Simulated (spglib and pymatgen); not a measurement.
**Y₂Al₃Fe structure problem**

This cell was written in a non-standard basis with a shifted origin.

```
CELL_PARAMETERS angstrom
     -3.15102     1.69033     4.07894
     -7.58847     5.30131    -1.15285
     -0.90984    -3.23897     4.39989
ATOMIC_POSITIONS crystal
  Al 0.77723 0.77634 0.16620
  Al 0.77723 0.77634 0.66620
  Al 0.77723 0.27634 0.16620
  Fe 0.27723 0.77634 0.66620
  Y  0.90292 0.40204 0.66620
  Y  0.65154 0.15065 0.66620
```

**Question.** Reduce this cell to its standard setting and name the space group.

**Answer.** Trigonal, point group -3m, Pearson symbol hR6; the primitive cell holds 6 atoms. Sites, in one of the equivalent choices of origin:

Space group R-3m, hexagonal axes (No. 166); a = 5.539 Å, b = 5.539 Å, c = 13.145 Å, α = 90.00°, β = 90.00°, γ = 120.00°

| atom | site | symmetry | x | y | z |
|---|---|---|---|---|---|
| Y | 6c | 3m | 0.0000 | 0.0000 | 0.3743 |
| Al | 9d | .2/m | 0.5000 | 0.5000 | 0.5000 |
| Fe | 3a | -3m | 0.0000 | 0.0000 | 0.0000 |

Coordinates from mp-1216123 of the Materials Project (computed, not measured). By spglib and pymatgen, symprec 0.01 Å.
